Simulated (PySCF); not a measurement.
Gas-phase reaction: AlCl3 + 3 H2O2 = Al(OH)3 + 3 HCl + 3 O

Energies from PySCF, thermal terms from the rigid-rotor harmonic-oscillator model, ideal gas at 1 bar. S°(298 K) at PBE0/def2-TZVP differs from the NASA 1993 table for H2O2 (-8 J/mol/K); whether the harmonic model or the table's entry is off was not settled. † marks an energy on the PBE0/def2-TZVP geometry and frequencies; other levels use their own. MP2 and CCSD(T) freeze the core. 6-31G* has spherical d functions here. Open shells (unrestricted): O (multiplicity 3, electronic degeneracy 9); the rest are closed-shell singlets. Spin-orbit splitting is ignored; it lowers the true energy and changes the entropy of O. No R ln 2 is added for the mirror-image form of H2O2. Al(OH)3: computed as isolated molecules; such fragments, hydroxides, amides, oligomers or adducts are transient or little studied in the gas. MP2 isn't extrapolated to the basis-set limit; its ΔH°(298 K) is 418.7 kJ in def2-SVP and 474.9 kJ in def2-TZVPP. CCSD(T) isn't extrapolated to the basis-set limit; its ΔH°(298 K) is 376.5 kJ in def2-SVP and 414.4 kJ in def2-TZVPP. The harmonic model lacks anharmonicity and excited electronic states, which grow with temperature; levels with a mode under 35 cm⁻¹ are left out. Internal rotation in H2O2 is treated as a harmonic vibration of one conformer, which makes the entropy rough.

ΔH° and ΔS° at 298 K: BLYP/def2-TZVP† 537 kJ, 356 J/K; CCSD(T)/def2-TZVPP† 414 kJ, 356 J/K; HF/6-31G* -208 kJ, 356 J/K; M06-2X/def2-TZVP† 473 kJ, 356 J/K; MP2/def2-TZVPP† 475 kJ, 356 J/K; PBE/def2-SVP 672 kJ, 354 J/K.

Problem. With the heat capacities included, give log10 K (1 bar) at 600, 1200, 1400, 1600, 1800 K from BLYP/def2-TZVP†, CCSD(T)/def2-TZVPP†, HF/6-31G*, M06-2X/def2-TZVP†, MP2/def2-TZVPP†, PBE/def2-SVP.

Solution. 
```json
[
 {"T (K)": "600", "BLYP/def2-TZVP†": "-27.7", "CCSD(T)/def2-TZVPP†": "-17.1", "HF/6-31G*": "37.1", "M06-2X/def2-TZVP†": "-22.2", "MP2/def2-TZVPP†": "-22.3", "PBE/def2-SVP": "-39.6"},
 {"T (K)": "1200", "BLYP/def2-TZVP†": "-3.6", "CCSD(T)/def2-TZVPP†": "1.7", "HF/6-31G*": "28.9", "M06-2X/def2-TZVP†": "-0.8", "MP2/def2-TZVPP†": "-0.9", "PBE/def2-SVP": "-9.7"},
 {"T (K)": "1400", "BLYP/def2-TZVP†": "-0.1", "CCSD(T)/def2-TZVPP†": "4.5", "HF/6-31G*": "27.8", "M06-2X/def2-TZVP†": "2.3", "MP2/def2-TZVPP†": "2.2", "PBE/def2-SVP": "-5.4"},
 {"T (K)": "1600", "BLYP/def2-TZVP†": "2.5", "CCSD(T)/def2-TZVPP†": "6.5", "HF/6-31G*": "27.0", "M06-2X/def2-TZVP†": "4.6", "MP2/def2-TZVPP†": "4.6", "PBE/def2-SVP": "-2.1"},
 {"T (K)": "1800", "BLYP/def2-TZVP†": "4.6", "CCSD(T)/def2-TZVPP†": "8.1", "HF/6-31G*": "26.4", "M06-2X/def2-TZVP†": "6.4", "MP2/def2-TZVPP†": "6.4", "PBE/def2-SVP": "0.4"}
]
```
